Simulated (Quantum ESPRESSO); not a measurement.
**Collinear magnetic orders of MnGePd with Quantum ESPRESSO**

Does MnGePd prefer parallel or opposed moments, or none?

Main program and level: Quantum ESPRESSO 7.5; PBE; plane waves with GBRV 1.5 PBE potentials, no spin-orbit coupling.

**1. The starting structure**

It takes space group P-62m (No. 189, hexagonal). Conventional cell: a = 6.639 Å, b = 6.639 Å, c = 3.577 Å, α = 90.00°, β = 90.00°, γ = 120.00°. Mn has 5 Ge at 2.69 to 2.71 Å and 6 Pd at 2.84 to 2.97 Å nearest. Nearest to Ge lie 3 Pd at 2.50 Å and 6 Mn at 2.69 Å. Nearest to Ge lie 6 Pd at 2.48 Å and 3 Mn at 2.71 Å. Pd has 4 Ge at 2.48 to 2.50 Å and 6 Mn at 2.84 to 2.97 Å and 2 Pd at 2.98 Å nearest. Farther neighbours are not listed.

As a file:

```cif
data_structure
_symmetry_space_group_name_H-M 'P-62m'
_symmetry_Int_Tables_number 189
_cell_length_a 6.6390
_cell_length_b 6.6390
_cell_length_c 3.5770
_cell_angle_alpha 90.000
_cell_angle_beta 90.000
_cell_angle_gamma 120.000
_cell_volume 136.54
loop_
_atom_site_label
_atom_site_type_symbol
_atom_site_symmetry_multiplicity
_atom_site_Wyckoff_symbol
_atom_site_fract_x
_atom_site_fract_y
_atom_site_fract_z
_atom_site_occupancy
Mn1 Mn 3 g 0.59145 0.00000 0.50000 1
Ge1 Ge 2 c 0.33333 0.66667 0.00000 1
Ge2 Ge 1 b 0.00000 0.00000 0.50000 1
Pd1 Pd 3 f 0.25895 0.00000 0.00000 1
```

The cell comes from the Crystallography Open Database.

**2. Run 1, typed as ferro +++**

The signs are those of the starting moments on the seeded atoms, the atoms that are given a moment.

File pw.in:

```
&CONTROL
  calculation = 'scf'
  prefix = 'pwscf'
  outdir = './tmp'
  pseudo_dir = './pseudo'
  disk_io = 'nowf'
/
&SYSTEM
  ibrav = 0
  celldm(1) = 8
  nat = 9
  ntyp = 3
  ecutwfc = 40
  ecutrho = 280
  nbnd = 88
  occupations = 'smearing'
  smearing = 'fd'
  degauss = 0.00367493
  nspin = 2
  starting_magnetization(1) = 0.2333
  starting_magnetization(2) = 0
  starting_magnetization(3) = 0
/
&ELECTRONS
  conv_thr = 1.8d-08
  electron_maxstep = 150
  mixing_beta = 0.3
/
ATOMIC_SPECIES
Mn     54.9380 mn_pbe_v1.5.uspp.F.UPF
Ge     72.6300 ge_pbe_v1.4.uspp.F.UPF
Pd    106.4200 pd_pbe_v1.4.uspp.F.UPF
CELL_PARAMETERS alat
   1.5682364676738    0.0000000000000    0.0000000000000
  -0.7841182338369    1.3581326201408    0.0000000000000
   0.0000000000000    0.0000000000000    0.8449437934733
ATOMIC_POSITIONS crystal
Mn      0.5914500000    0.0000000000    0.5000000000
Mn      0.4085500000    0.4085500000    0.5000000000
Mn      0.0000000000    0.5914500000    0.5000000000
Ge      0.3333333333    0.6666666667    0.0000000000
Ge      0.6666666667    0.3333333333    0.0000000000
Ge      0.0000000000    0.0000000000    0.5000000000
Pd      0.2589500000    0.0000000000    0.0000000000
Pd      0.7410500000    0.7410500000    0.0000000000
Pd      0.0000000000    0.2589500000    0.0000000000
K_POINTS automatic
8 8 8 0 0 0
```

The run is started by

```bash
$ OMP_NUM_THREADS=1 mpirun -n 4 pw.x -nk 4 -in pw.in > pw.out
```

What it wrote:

```text
Program PWSCF v.7.5 starts

     Message from routine setup:
     using ibrav=0 with symmetry is DISCOURAGED, use correct ibrav instead

     K-points division:     npool     =       4
     Subspace diagonalization in iterative solution of the eigenvalue problem:

     G-vector sticks info
     --------------------
     sticks:   dense  smooth     PW     G-vecs:    dense   smooth      PW
     Sum        3049    1735    511                72757    31509    5097

     Using Slab Decomposition

     bravais-lattice index     =            0
     lattice parameter (alat)  =       8.0000  a.u.
     unit-cell volume          =     921.4070 (a.u.)^3
     number of atoms/cell      =            9
     number of atomic types    =            3
     number of electrons       =       135.00
     number of Kohn-Sham states=           88
     kinetic-energy cutoff     =      40.0000  Ry
     charge density cutoff     =     280.0000  Ry
     scf convergence threshold =      1.8E-08
     mixing beta               =       0.3000
     number of iterations used =            8  plain     mixing
     Exchange-correlation=  SLA  PW   PBX  PBC
                           (   1   4   3   4   0   0   0)

     celldm(1)=   8.000000  celldm(2)=   0.000000  celldm(3)=   0.000000
     celldm(4)=   0.000000  celldm(5)=   0.000000  celldm(6)=   0.000000

     crystal axes: (cart. coord. in units of alat)
               a(1) = (   1.568236   0.000000   0.000000 )
               a(2) = (  -0.784118   1.358133   0.000000 )
               a(3) = (   0.000000   0.000000   0.844944 )

     reciprocal axes: (cart. coord. in units 2 pi/alat)
               b(1) = (  0.637659  0.368153 -0.000000 )
               b(2) = (  0.000000  0.736305  0.000000 )
               b(3) = (  0.000000 -0.000000  1.183511 )

     PseudoPot. # 1 for Mn read from file:
     mn_pbe_v1.5.uspp.F.UPF
     Pseudo is Ultrasoft + core correction, Zval = 15.0
     Generated by new atomic code, or converted to UPF format
     Using radial grid of  859 points,  6 beta functions with:
                l(1) =   0
                l(2) =   0
                l(3) =   1
                l(4) =   1
                l(5) =   2
                l(6) =   2
     Q(r) pseudized with  8 coefficients,  rinner =    0.950   0.950   0.950
                                                       0.950   0.950

     PseudoPot. # 2 for Ge read from file:
     ge_pbe_v1.4.uspp.F.UPF
     Pseudo is Ultrasoft + core correction, Zval = 14.0
     Generated by new atomic code, or converted to UPF format
     Using radial grid of  873 points,  6 beta functions with:
                l(1) =   0
                l(2) =   0
                l(3) =   1
                l(4) =   1
                l(5) =   2
                l(6) =   2
     Q(r) pseudized with  8 coefficients,  rinner =    1.400   1.400   1.400
                                                       1.400   1.400

     PseudoPot. # 3 for Pd read from file:
     pd_pbe_v1.4.uspp.F.UPF
     Pseudo is Ultrasoft + core correction, Zval = 16.0
     Generated by new atomic code, or converted to UPF format
     Using radial grid of  887 points,  6 beta functions with:
                l(1) =   0
                l(2) =   0
                l(3) =   1
                l(4) =   1
                l(5) =   2
                l(6) =   2
     Q(r) pseudized with  8 coefficients,  rinner =    1.130   1.130   1.130
                                                       1.130   1.130

     atomic species   valence    mass     pseudopotential
     Mn               15.00    54.93800     Mn( 1.00)
     Ge               14.00    72.63000     Ge( 1.00)
     Pd               16.00   106.42000     Pd( 1.00)

     Starting magnetic structure
     atomic species   magnetization
     Mn              0.233
     Ge              0.000
     Pd              0.000

     12 Sym. Ops. (no inversion) found

   Cartesian axes

     site n.     atom                  positions (alat units)
         1        Mn     tau(   1) = (   0.9275335   0.0000000   0.4224719  )
         2        Mn     tau(   2) = (   0.3203515   0.5548651   0.4224719  )
         3        Mn     tau(   3) = (  -0.4637667   0.8032675   0.4224719  )
         4        Ge     tau(   4) = (  -0.0000000   0.9054217   0.0000000  )
         5        Ge     tau(   5) = (   0.7841182   0.4527109   0.0000000  )
         6        Ge     tau(   6) = (   0.0000000   0.0000000   0.4224719  )
         7        Pd     tau(   7) = (   0.4060948   0.0000000   0.0000000  )
         8        Pd     tau(   8) = (   0.5810708   1.0064442   0.0000000  )
         9        Pd     tau(   9) = (  -0.2030474   0.3516884   0.0000000  )

     number of k points=    50  Fermi-Dirac smearing, width (Ry)=  0.0037
                       cart. coord. in units 2pi/alat
        k(    1) = (   0.0000000   0.0000000   0.0000000), wk =   0.0019531
        k(    2) = (   0.0000000   0.0000000   0.1479388), wk =   0.0039062
        k(    3) = (   0.0000000   0.0000000   0.2958777), wk =   0.0039062
        k(    4) = (   0.0000000   0.0000000   0.4438165), wk =   0.0039062
        k(    5) = (   0.0000000   0.0000000  -0.5917553), wk =   0.0019531
        [... 45 further k-points ...]

     Dense  grid:    72757 G-vectors     FFT dimensions: (  72,  72,  40)

     Smooth grid:    31509 G-vectors     FFT dimensions: (  54,  54,  27)

     Check: negative core charge=   -0.000025
     Generating pointlists ...
     new r_m :   0.2622 (alat units)  2.0975 (a.u.) for type    1
     new r_m :   0.2417 (alat units)  1.9338 (a.u.) for type    2
     new r_m :   0.2417 (alat units)  1.9338 (a.u.) for type    3

     Initial potential from superposition of free atoms

     starting charge     131.9971, renormalised to     135.0000

     negative rho (up, down):  1.165E-01 1.166E-01
     Starting wfcs are  102 randomized atomic wfcs

     Self-consistent Calculation

     iteration #  1     ecut=    40.00 Ry     beta= 0.30
     Davidson diagonalization with overlap
     ethr =  1.00E-02,  avg # of iterations =  2.7

     negative rho (up, down):  1.153E-01 1.153E-01

     total energy              =   -1867.47724146 Ry
     estimated scf accuracy    <      11.47180424 Ry

     total magnetization       =     9.09 Bohr mag/cell
     absolute magnetization    =     9.58 Bohr mag/cell

     iteration #  2     ecut=    40.00 Ry     beta= 0.30
     Davidson diagonalization with overlap
     ethr =  8.50E-03,  avg # of iterations =  2.0

     negative rho (up, down):  1.171E-01 1.171E-01

     total energy              =   -1869.24489770 Ry
     estimated scf accuracy    <      14.58564743 Ry

     total magnetization       =     7.86 Bohr mag/cell
     absolute magnetization    =     8.41 Bohr mag/cell

     iteration #  3     ecut=    40.00 Ry     beta= 0.30
     Davidson diagonalization with overlap
     ethr =  8.50E-03,  avg # of iterations =  1.9

     negative rho (up, down):  1.178E-01 1.179E-01

     total energy              =   -1870.76932737 Ry
     estimated scf accuracy    <       0.65062568 Ry

     total magnetization       =     9.44 Bohr mag/cell
     absolute magnetization    =    10.52 Bohr mag/cell

     [... further iterations left out ...]

     iteration # 10     ecut=    40.00 Ry     beta= 0.30
     Davidson diagonalization with overlap
     ethr =  9.34E-08,  avg # of iterations =  1.9

     negative rho (up, down):  1.199E-01 1.206E-01

     total energy              =   -1870.87016565 Ry
     estimated scf accuracy    <       0.00006628 Ry

     total magnetization       =     9.86 Bohr mag/cell
     absolute magnetization    =    11.66 Bohr mag/cell

     iteration # 11     ecut=    40.00 Ry     beta= 0.30
     Davidson diagonalization with overlap
     ethr =  4.91E-08,  avg # of iterations =  2.0

     negative rho (up, down):  1.199E-01 1.206E-01

     total energy              =   -1870.87017649 Ry
     estimated scf accuracy    <       0.00000228 Ry

     total magnetization       =     9.87 Bohr mag/cell
     absolute magnetization    =    11.68 Bohr mag/cell

     iteration # 12     ecut=    40.00 Ry     beta= 0.30
     Davidson diagonalization with overlap
     ethr =  1.69E-09,  avg # of iterations =  2.8

     negative rho (up, down):  1.199E-01 1.206E-01

     total energy              =   -1870.87017766 Ry
     estimated scf accuracy    <       0.00000028 Ry

     total magnetization       =     9.87 Bohr mag/cell
     absolute magnetization    =    11.69 Bohr mag/cell

     iteration # 13     ecut=    40.00 Ry     beta= 0.30
     Davidson diagonalization with overlap
     ethr =  2.04E-10,  avg # of iterations =  2.0

     negative rho (up, down):  1.199E-01 1.206E-01

     Magnetic moment per site  (integrated on atomic sphere of radius R)
     atom   1 (R=0.262)  charge= 13.4772  magn=  3.4441
     atom   2 (R=0.262)  charge= 13.4772  magn=  3.4441
     atom   3 (R=0.262)  charge= 13.4772  magn=  3.4441
     atom   4 (R=0.242)  charge= 11.9180  magn= -0.1319
     atom   5 (R=0.242)  charge= 11.9180  magn= -0.1319
     atom   6 (R=0.242)  charge= 11.9670  magn= -0.0770
     atom   7 (R=0.242)  charge= 13.7825  magn= -0.0232
     atom   8 (R=0.242)  charge= 13.7825  magn= -0.0232
     atom   9 (R=0.242)  charge= 13.7825  magn= -0.0232

     End of self-consistent calculation

     Number of k-points >= 100: set verbosity='high' to print the bands.

     the Fermi energy is    15.8647 ev

!    total energy              =   -1870.87017780 Ry
     estimated scf accuracy    <       0.00000001 Ry
     smearing contrib. (-TS)   =      -0.00270121 Ry
     internal energy E=F+TS    =   -1870.86747659 Ry

     The total energy is F=E-TS. E is the sum of the following terms:
     one-electron contribution =    -775.68780959 Ry
     hartree contribution      =     494.27736004 Ry
     xc contribution           =    -349.43327318 Ry
     ewald contribution        =   -1240.02375387 Ry

     total magnetization       =     9.87 Bohr mag/cell
     absolute magnetization    =    11.69 Bohr mag/cell

     convergence has been achieved in  13 iterations

=------------------------------------------------------------------------------=
   JOB DONE.
=------------------------------------------------------------------------------=
```

The job ended after 3 min (4 MPI ranks of Intel Xeon Platinum 8488C (Sapphire Rapids), shared host; peak memory 1.2 GiB).

Spin moment in the atom's sphere by atom:

| atom | spin moment in the atom's sphere (μB) |
| --- | --- |
| Mn1 | 3.44 |
| Mn2 | 3.44 |
| Mn3 | 3.44 |
| Ge4 | -0.13 |
| Ge5 | -0.13 |
| Ge6 | -0.08 |
| Pd7 | -0.02 |
| Pd8 | -0.02 |
| Pd9 | -0.02 |

Numbers from this step:

```
smearing term TS       : 0.03675 eV
magnetization          : 9.868 μB
absolute magnetization : 11.69 μB
final state            : ferromagnetic
```

(Continued in part 2 of 2.)

[Logs and program files are shortened in this print: banners, set-up blocks, solver, clock and traceback lines can be left out without a mark of their own.]

[Logs are printed without paths, hosts, clocks, repeated set-up lines and the standing remarks that a program may print on its own settings, such as how far it seeks lower states.]

[Hosts, paths, dates, database ids (printed as entryN), source tags and the programs' standing remarks are cut or masked in the printed files.]

[Where a cell is said to come from a database of computed structures, the database is the Materials Project.]
